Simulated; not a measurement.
# Relaxing random alloy of the tetragonal HfO2-TiO2 line, x = 0.375 (96 atoms), part 2 of 4

Wanted: the relaxed structure of random alloy of the tetragonal HfO2-TiO2 line, x = 0.375 (96 atoms) and its electronic structure.

Kohn-Sham DFT, PBE, PAW (set soft_2), plane waves.

The cell: 20 Hf, 12 Ti and 64 O. The host structure and its lattice constant were typed by rule, without a check against the phase diagram. No spin–orbit coupling is included.

So far. Step 2 (Single point at the start): The r.m.s. force component of 0.72 eV/Å sets the starting point.

**3. Cell and atoms relaxed**

Cell and atoms are freed together, to release stress as well as forces.

Input file input.yaml:

```yaml
crystal:
  lattice:
    - [9.96366, 0.0, 0.0]
    - [0.0, 9.96366, 0.0]
    - [0.0, 0.0, 10.26388]
  atoms:
    [... the 96 atom lines of step 2 ...]
kpoints:
  mp_grid: { grid: [2, 2, 2] }
hamiltonian:
  xc: pbe
scf:
  occupations: { method: fermi_dirac, width: 0.025 }
output:
  forces: true
relax:
  f_tol: 0.04
  max_steps: 150
  cell: {}
```

Command:

```console
> dft run input.yaml --threads 5 --pin off --max-ram 76800MiB --backend cuda --events-out ev --progress --plain --runs-dir out
```

Numbers of over 12 decimals in the logs are rounded to 6 here.

The program printed:

```text
[...]
GPU FFT provider: cuFFT
GPU libraries: cuBLAS 13.8.2, cuFFT 12.4.0, cuSOLVER 12.3.4
Crystal: 96 atoms, lattice volume = 1018.942 Å³
Basis set: ecut = 420 eV, 19903 PW (Γ), exchange–correlation on 144×144×144 points (8 copies of the dense FFT grid, shifted against one another)
Bands: 629, of which v1, the nominal top of the filled ones, is band 524 counted from 1 (523 counted from 0)
Symmetry: 1 space group operations
[...]
k-points: 8
[...]
GPU buffer pool allocated for 373248 grid points (all kernels)
[...]
SCF iter   1: F=—  HF=-380882.304606 eV  |F-HF|=—  |Δ(HF+E_count)|=         —  Δρ=5.04e-3  dr2=2.06e-1  ethr=1.77e-3  ⟨swp⟩=4.8  Hψ=15266  notcnv=0  defer=279
[...]
SCF iter  11: F=-380882.308312 eV  HF=-380882.308312 eV  |F-HF|=2.93e-8  |Δ(HF+E_count)|=   4.31e-8  Δρ=1.97e-6  dr2=3.31e-8  ethr=9.54e-12  ⟨swp⟩=4.1  Hψ=15203  notcnv=0
SCF 1 converged in 11 iterations: F = -380882.308312 eV  dr2 = 3.31e-8
[...]
relax step   1: F+E_penalty+E_count = -380882.30831166 eV  Δ(F+E_penalty+E_count) = +0.000e0 eV  max|allowed force component| = 2.209e0 eV/Å  Δτ_max = 0.0000 Å  P = +3.162 GPa  Ω = 1018.942 Å³  (11 SCF iters, dr2 threshold 1.00e-7 eV, accepted)
[... from here on, the SCF cycles and remarks between the steps are left out ...]
relax step   2: F+E_penalty+E_count = -380885.83505925 eV  Δ(F+E_penalty+E_count) = -3.527e0 eV  max|allowed force component| = 9.955e-1 eV/Å  Δτ_max = 0.1238 Å  P = -2.443 GPa  Ω = 1037.544 Å³  energy of the carried Pulay correction = -9.296e-2 eV  (9 SCF iters, dr2 threshold 9.60e-6 eV, accepted)
relax step   3: F+E_penalty+E_count = -380889.26660197 eV  Δ(F+E_penalty+E_count) = -3.432e0 eV  max|allowed force component| = 5.097e-1 eV/Å  Δτ_max = 0.2000 Å  P = -1.704 GPa  Ω = 1049.635 Å³  energy of the carried Pulay correction = -1.525e-1 eV  (10 SCF iters, dr2 threshold 9.60e-6 eV, accepted)
relax step   4: F+E_penalty+E_count = -380890.75879303 eV  Δ(F+E_penalty+E_count) = -1.492e0 eV  max|allowed force component| = 3.998e-1 eV/Å  Δτ_max = 0.2000 Å  P = +0.601 GPa  Ω = 1048.771 Å³  energy of the carried Pulay correction = -1.483e-1 eV  (9 SCF iters, dr2 threshold 9.60e-6 eV, accepted)
relax step   5: F+E_penalty+E_count = -380891.42871429 eV  Δ(F+E_penalty+E_count) = -6.699e-1 eV  max|allowed force component| = 4.151e-1 eV/Å  Δτ_max = 0.2000 Å  P = +0.503 GPa  Ω = 1052.362 Å³  energy of the carried Pulay correction = -1.658e-1 eV  (8 SCF iters, dr2 threshold 9.60e-6 eV, accepted)
relax step   6: F+E_penalty+E_count = -380891.76131747 eV  Δ(F+E_penalty+E_count) = -3.326e-1 eV  max|allowed force component| = 4.230e-1 eV/Å  Δτ_max = 0.1921 Å  P = -0.073 GPa  Ω = 1056.767 Å³  energy of the carried Pulay correction = -1.873e-1 eV  (8 SCF iters, dr2 threshold 9.60e-6 eV, accepted)
relax step   7: F+E_penalty+E_count = -380891.88292864 eV  Δ(F+E_penalty+E_count) = -1.216e-1 eV  max|allowed force component| = 2.170e-1 eV/Å  Δτ_max = 0.2000 Å  P = +0.002 GPa  Ω = 1061.920 Å³  energy of the carried Pulay correction = -2.123e-1 eV  (8 SCF iters, dr2 threshold 9.60e-6 eV, accepted)
relax step   8: F+E_penalty+E_count = -380891.91966076 eV  Δ(F+E_penalty+E_count) = -3.673e-2 eV  max|allowed force component| = 2.358e-1 eV/Å  Δτ_max = 0.0564 Å  P = -0.079 GPa  Ω = 1061.433 Å³  energy of the carried Pulay correction = -2.099e-1 eV  (8 SCF iters, dr2 threshold 2.94e-6 eV, accepted)
relax step   9: F+E_penalty+E_count = -380891.96253706 eV  Δ(F+E_penalty+E_count) = -4.288e-2 eV  max|allowed force component| = 2.302e-1 eV/Å  Δτ_max = 0.2000 Å  P = +0.001 GPa  Ω = 1066.328 Å³  energy of the carried Pulay correction = -2.335e-1 eV  (9 SCF iters, dr2 threshold 3.48e-6 eV, accepted)
relax step  10: F+E_penalty+E_count = -380891.99339386 eV  Δ(F+E_penalty+E_count) = -3.086e-2 eV  max|allowed force component| = 2.756e-1 eV/Å  Δτ_max = 0.0652 Å  P = +0.154 GPa  Ω = 1068.624 Å³  energy of the carried Pulay correction = -2.446e-1 eV  (8 SCF iters, dr2 threshold 3.31e-6 eV, accepted)
relax step  11: F+E_penalty+E_count = -380892.19881999 eV  Δ(F+E_penalty+E_count) = -2.054e-1 eV  max|allowed force component| = 1.889e-1 eV/Å  Δτ_max = 0.2000 Å  P = -0.185 GPa  Ω = 1078.806 Å³  energy of the carried Pulay correction = -2.933e-1 eV  (9 SCF iters, dr2 threshold 4.75e-6 eV, accepted)
relax step  12: F+E_penalty+E_count = -380891.91890436 eV  Δ(F+E_penalty+E_count) = +2.799e-1 eV  max|allowed force component| = 6.281e-1 eV/Å  Δτ_max = 0.1949 Å  P = -0.120 GPa  Ω = 1083.867 Å³  energy of the carried Pulay correction = -3.173e-1 eV  (10 SCF iters, dr2 threshold 2.23e-6 eV, rejected (line search))
relax step  13: F+E_penalty+E_count = -380892.28175217 eV  Δ(F+E_penalty+E_count) = -8.293e-2 eV  max|allowed force component| = 1.188e-1 eV/Å  Δτ_max = 0.0975 Å  P = +0.118 GPa  Ω = 1078.651 Å³  energy of the carried Pulay correction = -2.925e-1 eV  (14 SCF iters, accepted)
[...]
relax step  22: F+E_penalty+E_count = -380893.61067375 eV  Δ(F+E_penalty+E_count) = -4.787e-2 eV  max|allowed force component| = 1.900e-1 eV/Å  Δτ_max = 0.2000 Å  P = -0.052 GPa  Ω = 1080.354 Å³  energy of the carried Pulay correction = -3.007e-1 eV  (9 SCF iters, dr2 threshold 1.33e-6 eV, accepted)
relax step  23: F+E_penalty+E_count = -380893.61753169 eV  Δ(F+E_penalty+E_count) = -6.858e-3 eV  max|allowed force component| = 1.236e-1 eV/Å  Δτ_max = 0.0383 Å  P = -0.080 GPa  Ω = 1080.230 Å³  energy of the carried Pulay correction = -3.001e-1 eV  (8 SCF iters, dr2 threshold 2.26e-6 eV, accepted)
relax step  24: F+E_penalty+E_count = -380893.63938672 eV  Δ(F+E_penalty+E_count) = -2.186e-2 eV  max|allowed force component| = 7.048e-2 eV/Å  Δτ_max = 0.0967 Å  P = +0.006 GPa  Ω = 1078.773 Å³  energy of the carried Pulay correction = -2.931e-1 eV  (9 SCF iters, dr2 threshold 9.55e-7 eV, accepted)
relax step  25: F+E_penalty+E_count = -380893.64060485 eV  Δ(F+E_penalty+E_count) = -1.218e-3 eV  max|allowed force component| = 2.346e-2 eV/Å  Δτ_max = 0.0294 Å  P = +0.018 GPa  Ω = 1079.125 Å³  energy of the carried Pulay correction = -2.948e-1 eV  (8 SCF iters, dr2 threshold 3.10e-7 eV, accepted)
relax step  26: F+E_penalty+E_count = -380894.55789525 eV  Δ(F+E_penalty+E_count) = -9.173e-1 eV  max|allowed force component| = 2.975e-2 eV/Å  Δτ_max = 0.0000 Å  P = +1.198 GPa  Ω = 1079.125 Å³  stress off target by 2.64e0 GPa  SCF on the basis re-selected at this cell (its energy is not comparable with the rows above)  (10 SCF iters)
relax step  27: F+E_penalty+E_count = -380893.96086394 eV  Δ(F+E_penalty+E_count) = +5.970e-1 eV  max|allowed force component| = 4.971e-1 eV/Å  Δτ_max = 0.2000 Å  P = -1.334 GPa  Ω = 1107.831 Å³  energy of the carried Pulay correction = -1.486e-1 eV  (9 SCF iters, dr2 threshold 9.60e-6 eV, rejected (line search))
relax step  28: F+E_penalty+E_count = -380894.59485447 eV  Δ(F+E_penalty+E_count) = -3.696e-2 eV  max|allowed force component| = 2.168e-1 eV/Å  Δτ_max = 0.0651 Å  P = -0.347 GPa  Ω = 1090.287 Å³  energy of the carried Pulay correction = -5.393e-2 eV  (16 SCF iters, accepted)
relax step  29: F+E_penalty+E_count = -380894.65121558 eV  Δ(F+E_penalty+E_count) = -5.636e-2 eV  max|allowed force component| = 4.384e-2 eV/Å  Δτ_max = 0.0343 Å  P = +0.035 GPa  Ω = 1087.160 Å³  energy of the carried Pulay correction = -3.815e-2 eV  (8 SCF iters, dr2 threshold 2.94e-6 eV, accepted)
relax step  30: F+E_penalty+E_count = -380894.65288523 eV  Δ(F+E_penalty+E_count) = -1.670e-3 eV  max|allowed force component| = 1.331e-2 eV/Å  Δτ_max = 0.0089 Å  P = -0.005 GPa  Ω = 1087.124 Å³  energy of the carried Pulay correction = -3.796e-2 eV  (8 SCF iters, dr2 threshold 1.20e-7 eV, accepted)
relax step  31: F+E_penalty+E_count = -380894.70397736 eV  Δ(F+E_penalty+E_count) = -5.109e-2 eV  max|allowed force component| = 1.408e-2 eV/Å  Δτ_max = 0.0000 Å  P = +0.023 GPa  Ω = 1087.124 Å³  stress off target by 1.65e-1 GPa  SCF on the basis re-selected at this cell (its energy is not comparable with the rows above)  (8 SCF iters)
relax step  32: F+E_penalty+E_count = -380894.70521848 eV  Δ(F+E_penalty+E_count) = -1.241e-3 eV  max|allowed force component| = 9.565e-3 eV/Å  Δτ_max = 0.0139 Å  P = +0.020 GPa  Ω = 1087.259 Å³  energy of the carried Pulay correction = -4.753e-4 eV  (8 SCF iters, dr2 threshold 6.85e-8 eV, accepted)
relax step  33: F+E_penalty+E_count = -380894.70644234 eV  Δ(F+E_penalty+E_count) = -1.224e-3 eV  max|allowed force component| = 9.563e-3 eV/Å  Δτ_max = 0.0000 Å  P = +0.021 GPa  Ω = 1087.259 Å³  stress off target by 4.45e-2 GPa  SCF on the basis re-selected at this cell (its energy is not comparable with the rows above)  (5 SCF iters)
[...]
SCF converged after 5 iterations
Free energy (F): -380894.706442 eV
[...]
Internal energy: -380894.706442 eV  (E = F + TS)
E sigma→0 (E₀):  -380894.706442 eV
Fermi energy:    13.323216 eV
[...]
--- Forces (eV/Å), atoms counted from 1 ---
  atom   1  Hf     0.00341793     0.00450578    -0.00220324
  atom   2  Ti     0.00232856     0.00164105    -0.00087457
  atom   3  O      0.00089089     0.00124867     0.00147629
  atom   4  O      0.00214689     0.00140118     0.00209055
  atom   5  O      0.00067439    -0.00075249    -0.00079041
  atom   6  O     -0.00127002     0.00285889    -0.00027813
  atom   7  Ti    -0.00294135     0.00182584    -0.00626177
  atom   8  Hf    -0.00267648     0.00281958     0.00213350
  atom   9  O      0.00278185     0.00257923     0.00147919
  atom  10  O      0.00277530     0.00096209     0.00156462
  atom  11  O     -0.00092134    -0.00227350     0.00199411
  atom  12  O     -0.00073963     0.00064335     0.00092456
  atom  13  Hf     0.00335807     0.00225855     0.00558785
  atom  14  Hf    -0.00199913     0.00122859    -0.00251543
[...]
atom  95  O     -0.00303935     0.00381213     0.00376062
  atom  96  O     -0.00264179    -0.00038033    -0.00308210
  max |Σ_I F_I| component: 1.17e-5 eV/Å
--- Stress (GPa, compression-positive) ---
        0.026397      -0.007853      -0.019252
       -0.007853       0.021101       0.005682
       -0.019252       0.005682       0.014276
  P = ⅓ Tr σ = 0.0206 GPa (0.206 kbar)
--- Band table (eV; the first three rows and the last of 8) ---
[...]
--- Relaxed structure (30 steps of the walk, 28 accepted, 3 SCFs on fresh bases) ---
  F+E_penalty+E_count = -380894.70644234 eV   max|allowed force component| = 9.563e-3 eV/Å   (the final SCF, on the basis selected at the relaxed cell)
  cell:  # Å, volume = 1087.2588 Å³
    - [10.116899, 0.098057, -0.786232]
    - [0.098057, 10.130844, 0.133512]
    - [-0.809922, 0.137535, 10.674119]
  atoms:
    - { symbol: Hf, position: [0.264116, 0.349247, 0.111357] }
    - { symbol: Ti, position: [0.243794, 0.148226, 0.350753] }
    - { symbol: O, position: [0.097918, 0.972436, 0.073685] }
    - { symbol: O, position: [0.086013, 0.034513, 0.315626] }
[...]
- { symbol: O, position: [0.651281, 0.720040, 0.689806] }
```

It took 2.4 min on 1 × NVIDIA H100 80GB HBM3 with 5 threads of AMD EPYC 7R13 (Zen 3), shared host; peak memory 1.5 GiB.

That memory is the host's; the program planned up to 17.6 GiB on the GPU.

The program notes that the band table was not solved further than the SCF left it.

Step by step (22 of 33):

| step | energy less that of the first step (eV) | largest force component (eV/Å) | pressure (GPa) | volume (Å³) |
| --- | --- | --- | --- | --- |
| 1 | 0.0000 | 2.2088 | 3.16 | 1018.94 |
| 3 | -6.9583 | 0.5097 | -1.70 | 1049.64 |
| 4 | -8.4505 | 0.3998 | 0.60 | 1048.77 |
| 6 | -9.4530 | 0.4230 | -0.07 | 1056.77 |
| 7 | -9.5746 | 0.2170 | 0.00 | 1061.92 |
| 9 | -9.6542 | 0.2302 | 0.00 | 1066.33 |
| 10 | -9.6851 | 0.2756 | 0.15 | 1068.62 |
| 12 | -9.6106 | 0.6281 | -0.12 | 1083.87 |
| 13 | -9.9734 | 0.1188 | 0.12 | 1078.65 |
| 15 | -9.9857 | 0.1493 | -0.15 | 1082.19 |
| 16 | -10.1037 | 0.2978 | -0.12 | 1082.36 |
| 18 | -10.5981 | 0.4308 | 0.29 | 1082.04 |
| 19 | -11.0060 | 0.2157 | 0.08 | 1084.41 |
| 21 | -11.2545 | 0.1457 | 0.21 | 1082.40 |
| 22 | -11.3024 | 0.1900 | -0.05 | 1080.35 |
| 24 | -11.3311 | 0.0705 | 0.01 | 1078.77 |
| 25 | -11.3323 | 0.0235 | 0.02 | 1079.13 |
| 27 | -11.6526 | 0.4971 | -1.33 | 1107.83 |
| 28 | -12.2865 | 0.2168 | -0.35 | 1090.29 |
| 30 | -12.3446 | 0.0133 | -0.01 | 1087.12 |
| 31* | -12.3957 | 0.0141 | 0.02 | 1087.12 |
| 33* | -12.3981 | 0.0096 | 0.02 | 1087.26 |

Relaxation steps marked * repeat the geometry before them on a plane-wave basis chosen anew for their cell, so energy and pressure can jump there. Other such steps can lie between the rows shown. Relaxation steps 12, 27 were tried and not accepted.

| cell as run | before | after | change |
| --- | --- | --- | --- |
| a (Å) | 9.964 | 10.148 | +1.8 % |
| b (Å) | 9.964 | 10.132 | +1.7 % |
| c (Å) | 10.264 | 10.706 | +4.3 % |
| α (°) | 90.00 | 88.55 | -1.6 % |
| β (°) | 90.00 | 98.77 | +9.7 % |
| γ (°) | 90.00 | 88.95 | -1.2 % |
| volume (Å³/atom) | 10.61 | 11.33 | +6.7 % |

The atoms that moved most (Å, as changes of fractional coordinates times the final cell):

| atom | dx | dy | dz | length |
| --- | --- | --- | --- | --- |
| O72 | 0.424 | -0.271 | -0.544 | 0.742 |
| O88 | -0.374 | 0.315 | 0.553 | 0.738 |
| O4 | -0.422 | 0.322 | 0.511 | 0.737 |
| O27 | -0.452 | -0.232 | 0.531 | 0.735 |
| O75 | -0.395 | -0.351 | 0.495 | 0.724 |
| O71 | 0.316 | 0.375 | -0.522 | 0.717 |
| O76 | -0.399 | 0.276 | 0.521 | 0.712 |
| O28 | -0.325 | 0.385 | 0.503 | 0.712 |

The relaxation changed the energy by -129 meV/atom, and atoms moved by 0.47 Å r.m.s., 0.74 Å at most.

**4. Distances and neighbours after relaxation**

Bonds before and after, by the cutoffs listed below:

| pair | bonds before | bonds after | mean before (Å) | mean after (Å) | spread before (Å) | spread after (Å) |
| --- | --- | --- | --- | --- | --- | --- |
| O-Hf | 160 | 140 | 2.189 | 2.158 | 0.152 | 0.098 |

Density 7.89 g/cm³, 11.33 Å³ an atom.

Pair distribution functions g(r), in bins of 0.2 Å:

| r (Å) | total | O-O | O-Hf | O-Ti | Hf-Hf | Hf-Ti | Ti-Ti |
| --- | --- | --- | --- | --- | --- | --- | --- |
| 1.80 | 0.28 | 0.00 | 0.00 | 1.67 | 0.00 | 0.00 | 0.00 |
| 2.00 | 2.35 | 0.00 | 4.24 | 6.99 | 0.00 | 0.00 | 0.00 |
| 2.20 | 1.57 | 0.00 | 5.15 | 0.81 | 0.00 | 0.00 | 0.00 |
| 2.40 | 0.55 | 0.56 | 0.86 | 0.38 | 0.00 | 0.00 | 0.00 |
| 2.60 | 1.25 | 2.54 | 0.00 | 0.76 | 0.00 | 0.00 | 0.00 |
| 2.80 | 1.34 | 2.87 | 0.00 | 0.37 | 0.00 | 0.00 | 0.00 |
| 3.00 | 0.76 | 1.70 | 0.00 | 0.00 | 0.00 | 0.00 | 0.00 |
| 3.20 | 0.47 | 0.77 | 0.00 | 0.00 | 0.00 | 2.23 | 1.16 |
| 3.40 | 0.85 | 0.52 | 0.20 | 0.33 | 5.19 | 4.97 | 1.54 |
| 3.60 | 1.04 | 0.76 | 1.07 | 0.95 | 1.72 | 2.82 | 1.81 |
| 3.80 | 1.04 | 0.51 | 1.34 | 1.40 | 1.31 | 2.13 | 2.54 |
| 4.00 | 1.36 | 1.21 | 1.55 | 1.27 | 2.44 | 0.90 | 1.48 |
| 4.20 | 1.19 | 1.04 | 1.48 | 1.82 | 0.00 | 0.00 | 0.70 |
| 4.40 | 1.06 | 0.95 | 1.25 | 1.40 | 0.55 | 0.56 | 0.61 |
| 4.60 | 0.88 | 0.38 | 1.61 | 1.50 | 0.21 | 0.00 | 0.29 |
| 4.80 | 0.88 | 0.68 | 1.36 | 1.13 | 0.00 | 0.23 | 0.00 |
| 5.00 | 0.91 | 1.16 | 0.68 | 0.45 | 1.37 | 1.14 | 0.97 |
| 5.20 | 0.99 | 1.39 | 0.56 | 0.66 | 0.73 | 1.07 | 1.12 |
| 5.40 | 1.23 | 1.75 | 0.66 | 1.02 | 0.98 | 0.74 | 1.44 |
| 5.60 | 0.87 | 0.91 | 0.87 | 0.84 | 0.89 | 0.52 | 0.76 |
| 5.80 | 0.92 | 0.73 | 0.96 | 1.01 | 1.47 | 1.61 | 0.88 |
| 6.00 | 0.92 | 1.07 | 0.82 | 0.80 | 0.60 | 0.85 | 0.84 |
| 6.20 | 1.01 | 1.28 | 0.75 | 0.69 | 1.01 | 1.07 | 0.93 |
| 6.40 | 1.08 | 0.91 | 1.15 | 0.91 | 2.26 | 1.68 | 1.77 |
| 6.60 | 1.08 | 0.74 | 1.46 | 1.38 | 0.80 | 1.41 | 1.10 |
| 6.80 | 0.88 | 0.74 | 0.97 | 1.20 | 0.56 | 0.94 | 0.52 |
| 7.00 | 0.84 | 0.85 | 0.83 | 0.94 | 0.70 | 0.62 | 0.49 |
| 7.20 | 1.15 | 1.14 | 1.15 | 0.93 | 1.38 | 1.56 | 1.05 |

Bonds by pair of elements; cutoffs follow the first minimum of g(r), held within bounds set by covalent radii, and pairs that aren't listed don't count as bonded:

| pair A-B | cutoff (Å) | bonds | mean length (Å) | spread (Å) | shortest (Å) | B about A | A about B |
| --- | --- | --- | --- | --- | --- | --- | --- |
| O-Hf | 2.82 | 140 | 2.16 | 0.098 | 2.01 | 2.19 | 7 |
| O-Ti | 2.64 | 78 | 2.07 | 0.214 | 1.82 | 1.22 | 6.5 |

The cutoff for O-Ti falls short of the minimum of g(r), so counts run low and odd coordinations can be artefacts.

How many atoms have how many bonded neighbours:

| element | mean | 3 | 4 | 6 | 7 |
| --- | --- | --- | --- | --- | --- |
| Hf | 7 | 0 | 0 | 0 | 20 |
| O | 3.41 | 38 | 26 | 0 | 0 |
| Ti | 6.5 | 0 | 0 | 6 | 6 |

Bond angles, per cent of each kind in bins of 5°:

| angle (°) | O-Hf-O | O-Ti-O | Hf-O-Ti | Hf-O-Hf | Ti-O-Ti |
| --- | --- | --- | --- | --- | --- |
| 65–70 | 1.7 | 1.4 | 0.0 | 0.0 | 0.0 |
| 70–75 | 20.0 | 18.1 | 0.0 | 0.0 | 0.0 |
| 75–80 | 12.6 | 12.0 | 0.0 | 0.0 | 0.0 |
| 80–85 | 12.6 | 7.9 | 0.0 | 0.0 | 0.0 |
| 85–90 | 7.9 | 8.8 | 1.4 | 0.0 | 0.0 |
| 90–95 | 1.9 | 6.9 | 6.3 | 4.9 | 4.0 |
| 95–100 | 0.5 | 2.8 | 9.2 | 5.8 | 8.0 |
| 100–105 | 2.6 | 6.0 | 19.0 | 21.4 | 4.0 |
| 105–110 | 2.9 | 3.7 | 12.7 | 34.0 | 24.0 |
| 110–115 | 2.6 | 4.6 | 16.9 | 7.8 | 8.0 |
| 115–120 | 6.7 | 3.7 | 13.4 | 0.0 | 8.0 |
| 120–125 | 3.3 | 1.4 | 4.2 | 0.0 | 12.0 |
| 125–130 | 1.7 | 0.5 | 1.4 | 3.9 | 12.0 |
| 130–135 | 2.6 | 2.3 | 4.9 | 7.8 | 0.0 |
| 135–140 | 3.8 | 2.3 | 5.6 | 6.8 | 0.0 |
| 140–145 | 6.2 | 1.8 | 1.4 | 5.8 | 12.0 |
| 145–150 | 1.7 | 5.6 | 3.5 | 1.9 | 8.0 |
| 150–155 | 1.9 | 3.7 | 0.0 | 0.0 | 0.0 |
| 155–160 | 2.4 | 0.9 | 0.0 | 0.0 | 0.0 |
| 160–165 | 2.4 | 1.4 | 0.0 | 0.0 | 0.0 |
| 165–170 | 1.9 | 0.5 | 0.0 | 0.0 | 0.0 |
| 170–175 | 0.2 | 3.2 | 0.0 | 0.0 | 0.0 |
| 175–180 | 0.0 | 0.5 | 0.0 | 0.0 | 0.0 |

Bond angles (no mean is given where the spread exceeds 20°):

| angle | count | mean (°) | spread (°) |
| --- | --- | --- | --- |
| O-Hf-O | 420 | - | - |
| O-Ti-O | 216 | - | - |
| Hf-O-Ti | 142 | 112 | 13.9 |
| Hf-O-Hf | 103 | 113 | 15 |
| Ti-O-Ti | 25 | 119 | 15.6 |

Bond length by coordination (bonds to H left out):

| element | coordination | atoms | mean bond length (Å) |
| --- | --- | --- | --- |
| O | 3 | 38 | 2.06 |
| O | 4 | 26 | 2.21 |
| Ti | 6 | 6 | 2.04 |
| Ti | 7 | 6 | 2.10 |

For some of the pairs, g(r) has its first main peak near 2.72 Å (O-O), 2.11 Å (O-Hf), 1.96 Å (O-Ti), 3.45 Å (Hf-Hf) and 3.42 Å (Hf-Ti).

(Part 2 of 4 ends here.)

[Logs are printed without paths, hosts, clocks, repeated set-up lines and the standing remarks that a program may print on its own settings, such as how far it seeks lower states.]

[Hosts, paths, dates, database ids (printed as entryN), source tags and the programs' standing remarks are cut or masked in the printed files.]
